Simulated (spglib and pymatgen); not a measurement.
La5ZnPb3 in P6₃/mcm

Space group P6₃/mcm (No. 193); a = b = 9.830 Å, c = 6.936 Å, α = β = 90.00°, γ = 120.00°

| atom | site | symmetry | x | y | z |
|---|---|---|---|---|---|
| La | 6g | m2m | 0.2693 | 0.2693 | 0.7500 |
| La | 4d | 3.2 | 0.3333 | 0.6667 | 0.0000 |
| Zn | 2b | -3.m | 0.0000 | 0.0000 | 0.0000 |
| Pb | 6g | m2m | 0.3785 | 0.3785 | 0.2500 |

List all atoms of the conventional cell.

18 atoms, in fractional coordinates:

| atom | x | y | z |
|---|---|---|---|
| La | 0.0000 | 0.2693 | 0.2500 |
| La | 0.0000 | 0.7307 | 0.7500 |
| La | 0.2693 | 0.0000 | 0.2500 |
| La | 0.2693 | 0.2693 | 0.7500 |
| La | 0.7307 | 0.0000 | 0.7500 |
| La | 0.7307 | 0.7307 | 0.2500 |
| La | 0.3333 | 0.6667 | 0.0000 |
| La | 0.3333 | 0.6667 | 0.5000 |
| La | 0.6667 | 0.3333 | 0.0000 |
| La | 0.6667 | 0.3333 | 0.5000 |
| Zn | 0.0000 | 0.0000 | 0.0000 |
| Zn | 0.0000 | 0.0000 | 0.5000 |
| Pb | 0.0000 | 0.3785 | 0.7500 |
| Pb | 0.0000 | 0.6215 | 0.2500 |
| Pb | 0.3785 | 0.0000 | 0.7500 |
| Pb | 0.3785 | 0.3785 | 0.2500 |
| Pb | 0.6215 | 0.0000 | 0.2500 |
| Pb | 0.6215 | 0.6215 | 0.7500 |

Coordinates from mp-1188901 of the Materials Project (computed, not measured). (spglib and pymatgen; tolerance 0.01 Å.)
